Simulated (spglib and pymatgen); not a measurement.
**KSmPdO3: one structure**

Space group C2/m (No. 12); a = 13.244 Å, b = 3.949 Å, c = 7.535 Å, α = 90.00°, β = 104.70°, γ = 90.00°

```tsv
atom	site	symmetry	x	y	z
K	4i	m	0.3560	0.0000	0.4353
Sm	4i	m	0.1497	0.5000	0.0770
Pd	4i	m	0.0070	0.0000	0.7735
O	4i	m	0.3295	0.5000	0.1306
O	4i	m	0.1530	0.0000	0.2744
O	4i	m	0.4936	0.0000	0.1852
```

Treat the ions as point charges K +1, Sm +3, Pd +2, O -2: what are the Madelung potentials and the lattice sum per formula unit?

Ewald energy -133.86 eV per KSmPdO3 (-12915 kJ/mol). Potentials: K (4i) -10.14 V, Sm (4i) -29.10 V, Pd (4i) -22.63 V, O (4i at 0.330, 0.500, 0.131) 20.32 V, O (4i at 0.153, 0.000, 0.274) 19.36 V, O (4i at 0.494, 0.000, 0.185) 22.82 V (zero of potential: the cell average). This is the point-charge term alone, without repulsion, polarisation or covalency.

Structure: Materials Project mp-557232, relaxed with DFT. (spglib and pymatgen; tolerance 0.01 Å.)
